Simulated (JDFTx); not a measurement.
An input for a modified build of JDFTx (BaAu2(0001), linear PCM (GLSSA13), water, 1 M KF; bohr, hartree) and the course of its log:

```
lattice \
  9.1848816613 -4.5924408306 0.0000000000 \
  0.0000000000 7.9543408584 0.0000000000 \
  0.0000000000 0.0000000000 38.1724677174
coords-type Lattice
ion Au 0.3333333333 0.6666666667 0.0000000000 0
ion Au 0.6666666667 0.3333333333 0.0000000000 0
ion Ba 0.0000000000 0.0000000000 -0.0967072056 0
ion Ba 0.0000000000 0.0000000000 0.0967072056 0
ion-species pseudo/au_pbe_v1.upf
ion-species pseudo/ba_pbe_v1.upf
elec-cutoff 20 100
elec-ex-corr gga-PBE
coulomb-interaction Slab 001
coulomb-truncation-embed 0 0 0
kpoint-folding 6 6 1
elec-smearing Fermi 0.01
elec-n-bands 31
electronic-scf nIterations 100 energyDiffThreshold 1e-08
fluid LinearPCM
pcm-variant GLSSA13
fluid-solvent H2O
fluid-cation K+ 1
fluid-anion F- 1
fluid-minimize nIterations 400 knormThreshold 1e-12
wavefunction read vac.wfns
elec-initial-eigenvals vac.eigenvals
dump-name f0.$VAR
dump End State Ecomponents EigStats BandEigs Forces ElecDensity IonicPositions Fillings Kpoints Dtot FluidDebug BoundCharge FluidDensity
```

```
[one cycle in 5 is shown, and the last three; fluid-solver lines are left out]
	FillingsUpdate:  mu: -0.062396344  nElectrons: 42.000000
SCF: Cycle:  0   F: -120.796863939491047   dF: -4.055e-03   |Residual|: 7.273e-03   |deigs|: 1.809e-03
	FillingsUpdate:  mu: -0.062092813  nElectrons: 42.000000
SCF: Cycle:  5   F: -120.799670592601785   dF: -1.260e-03   |Residual|: 3.971e-03   |deigs|: 2.830e-03
	FillingsUpdate:  mu: -0.055840738  nElectrons: 42.000000
SCF: Cycle: 10   F: -120.797813320555250   dF: -2.255e-03   |Residual|: 4.904e-03   |deigs|: 3.618e-03
	FillingsUpdate:  mu: -0.059788229  nElectrons: 42.000000
SCF: Cycle: 15   F: -120.801073278268447   dF: -2.324e-03   |Residual|: 4.733e-03   |deigs|: 4.568e-03
	FillingsUpdate:  mu: -0.059545611  nElectrons: 42.000000
SCF: Cycle: 20   F: -120.798392603026045   dF: +1.899e-03   |Residual|: 4.780e-03   |deigs|: 4.356e-03
	FillingsUpdate:  mu: -0.059437842  nElectrons: 42.000000
SCF: Cycle: 25   F: -120.800406021530492   dF: -1.002e-03   |Residual|: 4.244e-03   |deigs|: 2.045e-03
	FillingsUpdate:  mu: -0.059873540  nElectrons: 42.000000
SCF: Cycle: 30   F: -120.799782783481419   dF: +4.717e-04   |Residual|: 4.182e-03   |deigs|: 6.691e-04
	FillingsUpdate:  mu: -0.057126980  nElectrons: 42.000000
SCF: Cycle: 35   F: -120.798007877686217   dF: +1.253e-03   |Residual|: 7.831e-03   |deigs|: 2.368e-03
	FillingsUpdate:  mu: -0.058353376  nElectrons: 42.000000
SCF: Cycle: 40   F: -120.799607444259919   dF: -7.377e-04   |Residual|: 4.678e-03   |deigs|: 1.003e-03
	FillingsUpdate:  mu: -0.058482314  nElectrons: 42.000000
SCF: Cycle: 45   F: -120.799938464955034   dF: -2.717e-04   |Residual|: 5.192e-03   |deigs|: 5.940e-04
	FillingsUpdate:  mu: -0.058555990  nElectrons: 42.000000
SCF: Cycle: 50   F: -120.799779791937269   dF: -7.337e-04   |Residual|: 5.125e-03   |deigs|: 1.379e-03
	FillingsUpdate:  mu: -0.057172204  nElectrons: 42.000000
SCF: Cycle: 55   F: -120.798460483050789   dF: +1.248e-03   |Residual|: 6.631e-03   |deigs|: 1.649e-03
	FillingsUpdate:  mu: -0.055185894  nElectrons: 42.000000
SCF: Cycle: 60   F: -120.796082277764086   dF: +3.142e-04   |Residual|: 7.437e-03   |deigs|: 3.539e-04
	FillingsUpdate:  mu: -0.057496304  nElectrons: 42.000000
SCF: Cycle: 65   F: -120.799253632689755   dF: -6.405e-04   |Residual|: 4.902e-03   |deigs|: 3.062e-03
	FillingsUpdate:  mu: -0.058226857  nElectrons: 42.000000
SCF: Cycle: 70   F: -120.799727994341197   dF: -1.671e-04   |Residual|: 4.787e-03   |deigs|: 2.865e-04
	FillingsUpdate:  mu: -0.056132028  nElectrons: 42.000000
SCF: Cycle: 75   F: -120.775222856082067   dF: +2.458e-02   |Residual|: 2.108e-02   |deigs|: 8.462e-03
	FillingsUpdate:  mu: -0.054648246  nElectrons: 42.000000
SCF: Cycle: 80   F: -120.756244938121526   dF: +6.195e-03   |Residual|: 2.752e-02   |deigs|: 1.244e-03
	FillingsUpdate:  mu: -0.057044282  nElectrons: 42.000000
SCF: Cycle: 85   F: -120.792963707949383   dF: +2.984e-03   |Residual|: 1.249e-02   |deigs|: 5.579e-03
	FillingsUpdate:  mu: -0.057524571  nElectrons: 42.000000
SCF: Cycle: 90   F: -120.794618472502250   dF: +3.248e-04   |Residual|: 1.143e-02   |deigs|: 4.990e-04
	FillingsUpdate:  mu: -0.060997204  nElectrons: 42.000000
SCF: Cycle: 95   F: -120.802051166486052   dF: -8.661e-03   |Residual|: 4.851e-03   |deigs|: 6.061e-03
	FillingsUpdate:  mu: -0.059962499  nElectrons: 42.000000
SCF: Cycle: 97   F: -120.801089741651381   dF: +5.006e-04   |Residual|: 5.873e-03   |deigs|: 7.544e-04
	FillingsUpdate:  mu: -0.059572619  nElectrons: 42.000000
SCF: Cycle: 98   F: -120.800632804440014   dF: +4.569e-04   |Residual|: 6.163e-03   |deigs|: 5.264e-04
	FillingsUpdate:  mu: -0.060176182  nElectrons: 42.000000
SCF: Cycle: 99   F: -120.801442711282078   dF: -8.099e-04   |Residual|: 5.616e-03   |deigs|: 8.679e-04
SCF: None of the convergence criteria satisfied after 100 iterations.
IonicMinimize: Iter:   0  F: -120.801442711282078  |grad|_K:  0.000e+00
IonicMinimize: Converged (|grad|_K<1.000000e-04).
```

This run gave no converged result. The electronic loop ended without meeting its threshold, so the last energy, levels and forces aren't results.
